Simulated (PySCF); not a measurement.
Vertical excitations of a molecule CH₈OSi₂ from TDDFT-PBE/def2-SVPD run with PySCF, as energy in eV (oscillator strength): 6.25 (0.033), 6.72 (0.007), 6.88 (0.015), 7.21 (0.023), 7.28 (0.003), 7.31 (0.002), 7.34 (0.001), 7.45 (0.052), 7.63 (0.001), 7.67 (0.025). Lowest triplet (TDA): 5.99 eV. Geometry: r2SCAN-D4/def2-SVP. Other conformers were not sampled.

### Question
Which molecule gave these data?
A) OC[SiH2][SiH3]
B) CO[SiH2][SiH3]
C) OC([SiH3])[SiH3]
D) O[SiH2]C[SiH3]

### Answer
D, O[SiH2]C[SiH3]
